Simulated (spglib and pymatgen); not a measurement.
Film: HoGeRh, Pnma (No. 62), a = 6.8783 Å, b = 4.2834 Å, c = 7.4983 Å, α = β = γ = 90.00°.

Substrate: ZnO, P6₃mc (No. 186), a = b = 3.2373 Å, c = 5.2221 Å, α = β = 90.00°, γ = 120.00°; face (100).

### Question
How well do low-index faces of HoGeRh match ZnO (100)? Give a small common cell within about 3 % in length and 1 % in angle.

### Answer
This is not unique; one that fits is lattice matching after Zur and McGill, cells up to 250 Å², about 3 % in length and 1 % in angle, strain as put on the film; geometry alone, chemistry at the interface ignored.

| film face | film meshes | substrate meshes | area (Å²) | side 1 (Å) | side 2 (Å) | angle (°) | strain 1 (%) | strain 2 (%) |
|---|---|---|---|---|---|---|---|---|
| (100) | none | – | – | – | – | – | – | – |
| (010) | none | – | – | – | – | – | – | – |
| (001) | 4 | 7 | 118.3 | 8.32 | 14.26 | 86.0 | +2.7 | -2.1 |
| (110) | none | – | – | – | – | – | – | – |

ZnO: Structure: Materials Project mp-2133, relaxed with DFT.

Structure: Materials Project mp-22670, relaxed with DFT. By spglib and pymatgen, symprec 0.01 Å.
